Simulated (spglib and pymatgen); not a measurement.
Li$_{2}$MnO$_{2}$: trigonal, a = 3.1735 Å, b = 3.1735 Å, c = 5.2335 Å, α = 90.00°, β = 90.00°, γ = 120.00°.

**Question.** Give the spacings of the planes (210) and (-1 2 3) and the angle between them.

**Answer.** d(210) = 1.039 Å, d(-1 2 3) = 1.174 Å, angle between normals 76.0°; both lie in the zone [3 -6 5].

**Question.** Give the spacings of the planes (121) and (313) and the angle between them.

**Answer.** d(121) = 1.019 Å, d(313) = 0.698 Å, angle between normals 28.5°; both lie in the zone [1 0 -1].

**Question.** Compute d for (1 1 -1) and (211) and their interplanar angle.

**Answer.** d(1 1 -1) = 1.518 Å, d(211) = 1.019 Å, angle between normals 30.1°; both lie in the zone [2 -3 -1].

Coordinates from mp-19279 of the Materials Project (computed, not measured). Worked out with spglib and pymatgen to 0.01 Å.
